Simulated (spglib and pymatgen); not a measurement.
Space group P-1 (No. 2); a = 5.0468 Å, b = 5.4501 Å, c = 6.3603 Å, α = 70.66°, β = 86.53°, γ = 68.43°

```
atom  site  symmetry       x       y       z
----  ----  --------  ------  ------  ------
Cu      1a        -1  0.0000  0.0000  0.0000
Cu      2i         1  0.2633  0.1972  0.3293
As      2i         1  0.3620  0.3519  0.7807
O       2i         1  0.3773  0.1281  0.6369
O       2i         1  0.2180  0.2129  0.0233
O       2i         1  0.3134  0.6482  0.1637
O       2i         1  0.1413  0.6757  0.6371
```

**Question.** Treat the ions as point charges Cu +2, As +5, O -2: what are the Madelung potentials and the lattice sum per formula unit?

**Answer.** Ewald energy -559.76 eV per Cu3(AsO4)2 (-54008 kJ/mol). Potentials: Cu (1a) -24.81 V, Cu (2i) -26.50 V, As (2i) -53.11 V, O (2i at 0.377, 0.128, 0.637) 26.79 V, O (2i at 0.218, 0.213, 0.023) 28.40 V, O (2i at 0.313, 0.648, 0.164) 27.36 V, O (2i at 0.141, 0.676, 0.637) 25.65 V (zero of potential: the cell average). This is the point-charge term alone, without repulsion, polarisation or covalency.

Structure: Materials Project mp-21209, relaxed with DFT. Worked out with spglib and pymatgen to 0.01 Å.
